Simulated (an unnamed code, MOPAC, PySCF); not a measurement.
Isomers of C2H2: 1 is C#C, 2 is [C]=C; one conformer of each (the lowest of an xTB search), B3LYP-D3(BJ)/def2-TZVP minima.
Isomer 1 (charge 0, multiplicity 1):
| atom | x (Å) | y (Å) | z (Å) |
|---|---|---|---|
| C | 0.5860 | 0.0658 | -0.1013 |
| C | -0.5860 | -0.0659 | 0.1013 |
| H | 1.6268 | 0.1827 | -0.2812 |
| H | -1.6268 | -0.1827 | 0.2812 |
Isomer 2 (charge 0, multiplicity 1):
```csv
atom,x (Å),y (Å),z (Å)
C,1.2415,-0.0675,-0.0319
C,-0.0470,0.0026,0.0012
H,-0.6481,-0.9035,0.0135
H,-0.5464,0.9684,0.0172
```

No zero-point or thermal terms.

Correlated levels freeze the cores. CBS(a, b) extrapolates the correlation energy as X⁻³ and adds the Hartree–Fock energy of set b. Rows in 3-21G, 6-311+G**, 6-31G*, STO-3G carry no dispersion term and start afresh at each structure (6-31G* with six Cartesian d functions). MP2/6-31G* freezes PySCF's default core. The state that PM6 reach isn't checked.

Run with the unnamed code (Gaussian basis) for Hartree–Fock, density functionals and correlated methods; MOPAC for PM6 (differences of heats of formation); PySCF for 3-21G rows, 6-311+G** rows, 6-31G* rows, STO-3G rows, the dispersion terms. Each number belongs to the level named beside it.

Other levels give for the electronic energy of isomer 2 less that of isomer 1: PBE/def2-TZVPP 1.956; B3LYP/def2-TZVPP 1.878; B3LYP-D3(BJ)/def2-TZVPP 1.869; wB97M-V/def2-TZVPP 1.811; CCSD(T)/CBS(cc-pVTZ, cc-pVQZ) 1.961 eV.

What do these common cheap choices give for the same quantity: PM6, HF/STO-3G, HF/3-21G, HF/6-31G*, BP86/6-31G*, B3LYP/6-311+G**, M06-2X/6-31G*, MP2/6-31G*?

PM6 1.855; HF/STO-3G 1.793; HF/3-21G 1.667; HF/6-31G* 1.476; BP86/6-31G* 1.836; B3LYP/6-311+G** 1.873; M06-2X/6-31G* 1.900; MP2/6-31G* 2.197 eV. They span 1.476 to 2.197 eV.

The unnamed code is a first-principles code.
